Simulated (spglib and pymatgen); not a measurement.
# Nb₃CrSe₆ in P6₃22

Space group P6₃22 (No. 182); a = b = 6.057 Å, c = 12.886 Å, α = β = 90.00°, γ = 120.00°

```json
[
 {"atom": "Nb", "site": "4f", "symmetry": "3..", "x": "0.6667", "y": "0.3333", "z": "0.0011"},
 {"atom": "Nb", "site": "2a", "symmetry": "32.", "x": "0.0000", "y": "0.0000", "z": "0.0000"},
 {"atom": "Cr", "site": "2c", "symmetry": "3.2", "x": "0.3333", "y": "0.6667", "z": "0.2500"},
 {"atom": "Se", "site": "12i", "symmetry": "1", "x": "0.3329", "y": "0.0024", "z": "0.1298"}
]
```

All Se atoms are moved by 0.15 Å along [100], the rest is kept.

Question: What space group results, and how do the sites split?

Answer: Monoclinic, point group 2 (order 2, from 12), Pearson symbol mS40. Geometry alone; nothing is said of energy. Sites in one of the equivalent settings:

Space group C2 (No. 5); a = 10.4918 Å, b = 6.0574 Å, c = 12.8858 Å, α = β = γ = 90.00°

| atom | site | symmetry | x | y | z |
|---|---|---|---|---|---|
| Nb | 4c | 1 | 0.3333 | 0.0000 | 0.5011 |
| Nb | 4c | 1 | 0.1667 | 0.5000 | 0.0011 |
| Nb | 2b | 2 | 0.5000 | 0.5000 | 0.5000 |
| Nb | 2a | 2 | 0.0000 | 0.0000 | 0.0000 |
| Cr | 4c | 1 | 0.3333 | 0.0000 | 0.2500 |
| Se | 4c | 1 | 0.3347 | 0.3076 | 0.6298 |
| Se | 4c | 1 | 0.0012 | 0.6436 | 0.1298 |
| Se | 4c | 1 | 0.3336 | 0.3112 | 0.3702 |
| Se | 4c | 1 | 0.1653 | 0.1428 | 0.1298 |
| Se | 4c | 1 | 0.0012 | 0.3069 | 0.3702 |
| Se | 4c | 1 | 0.3336 | 0.6393 | 0.1298 |

Structure: Materials Project mp-985289, relaxed with DFT. Worked out with spglib and pymatgen to 0.01 Å.
